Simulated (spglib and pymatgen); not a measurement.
Space group R-3, hexagonal axes (No. 148); a = b = 15.576 Å, c = 10.786 Å, α = β = 90.00°, γ = 120.00°

```csv
atom,site,symmetry,x,y,z
Y,18f,1,0.1563,0.1133,0.1345
Y,3b,-3.,0.0000,0.0000,0.5000
Fe,3a,-3.,0.0000,0.0000,0.0000
I,18f,1,0.3159,0.0805,0.0065
I,18f,1,0.0499,0.1779,0.3368
```

Q: Compute the powder pattern for Cu Kα radiation (λ = 1.54184 Å).

A: Simulated powder pattern, Cu Kα, λ = 1.54184 Å (kinematic, ideal powder, no thermal factors, no anomalous dispersion; the 30 strongest lines at most, above 1 %, up to 2θ = 90°):

| 2θ (°) | d (Å) | I/Imax (%) | hkl |
|---|---|---|---|
| 10.50 | 8.424 | 2.7 | (1 0 -1 1) |
| 11.36 | 7.788 | 10 | (1 1 -2 0) |
| 15.49 | 5.719 | 3.5 | (0 2 -2 1) |
| 19.26 | 4.609 | 2.7 | (3 -1 -2 1)+(2 1 -3 1) |
| 24.76 | 3.595 | 12 | (0003) |
| 25.20 | 3.535 | 34 | (4 -3 -1 1)+(1 3 -4 1) |
| 27.32 | 3.264 | 5.3 | (1 1 -2 3)+(2 -1 -1 3) |
| 29.05 | 3.074 | 100 | (3 1 -4 2) |
| 30.04 | 2.975 | 3.0 | (5 -2 -3 1)+(3 2 -5 1) |
| 33.38 | 2.684 | 4.3 | (5 -3 -2 2)+(2 3 -5 2) |
| 34.26 | 2.617 | 3.1 | (0 5 -5 1) |
| 36.21 | 2.481 | 2.9 | (6 -4 -2 1)+(2 4 -6 1) |
| 41.27 | 2.188 | 34 | (4 -3 -1 4)+(1 3 -4 4) |
| 41.82 | 2.160 | 35 | (2 5 -7 0) |
| 48.73 | 1.869 | 7.6 | (3 1 -4 5)+(4 -1 -3 5) |
| 49.21 | 1.852 | 12 | (2 5 -7 3)+(7 -2 -5 3) |
| 49.45 | 1.843 | 5.5 | (6 2 -8 1)+(8 -2 -6 1) |
| 50.79 | 1.798 | 5.1 | (0006) |
| 51.72 | 1.767 | 17 | (8 -6 -2 2)+(2 6 -8 2) |
| 60.21 | 1.537 | 11 | (6 2 -8 4)+(8 -2 -6 4) |
| 65.51 | 1.425 | 4.0 | (4 -3 -1 7)+(1 3 -4 7) |
| 66.12 | 1.413 | 3.8 | (8 -6 -2 5)+(2 6 -8 5) |
| 66.71 | 1.402 | 5.4 | (1 9 -10 1)+(11 -5 -6 1) |
| 67.82 | 1.382 | 12 | (7 -2 -5 6)+(2 5 -7 6) |
| 68.61 | 1.368 | 13 | (10 -1 -9 2)+(5 6 -11 2) |
| 74.86 | 1.268 | 3.8 | (3 1 -4 8)+(4 -1 -3 8) |
| 75.99 | 1.252 | 9.0 | (11 -5 -6 4)+(1 9 -10 4) |
| 76.37 | 1.247 | 4.7 | (9 3 -12 0)+(3 9 -12 0) |
| 81.37 | 1.183 | 3.5 | (5 6 -11 5)+(10 -1 -9 5) |
| 81.73 | 1.178 | 3.4 | (12 -9 -3 3)+(9 3 -12 3) |

Coordinates from mp-567678 of the Materials Project (computed, not measured). (spglib and pymatgen; tolerance 0.01 Å.)
